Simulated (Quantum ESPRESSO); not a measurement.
```xyz
10
Lattice="0.0000 4.6243 4.6243 4.6243 0.0000 4.6243 4.6243 4.6243 0.0000" Properties=species:S:1:pos:R:3 pbc="T T T"
Rb     6.9365     6.9365     6.9365
Rb     2.3122     2.3122     2.3122
Rb     4.6243     4.6243     4.6243
Sc     0.0000     0.0000     0.0000
F      2.0164     4.6243     4.6243
F      7.2323     4.6243     4.6243
F      4.6243     2.0164     4.6243
F      4.6243     7.2323     4.6243
F      4.6243     4.6243     2.0164
F      4.6243     4.6243     7.2323
```
The cell comes from the Materials Project (a computed structure). It is Rb3ScF6 in Fm-3m; whether this form has been observed was not checked. Stability against distortions was not tested. The run has no spin polarisation.

With PBE (a modified build of Quantum ESPRESSO; gradients by PAW reconstruction on its ground state; JTH PAW datasets, 22.5 Ha):

| quantity | PBE |
|---|---|
| Vzz F (a.u.) | 0.102 |

Cores are frozen. Against all-electron runs on small test molecules, this scheme's |Vzz| missed by −6 to +4 % (−29 % in KF) on F.

**Question.** What does the LDA, on its own JTH datasets and the same geometry, give?

**Answer.** 
```csv
quantity,LDA,LDA − PBE
Vzz F (a.u.),0.088,-0.013
```

As single numbers, gradients under 0.02 a.u. lie near what cutoff and mesh leave (some 0.003 a.u. in our sweeps).
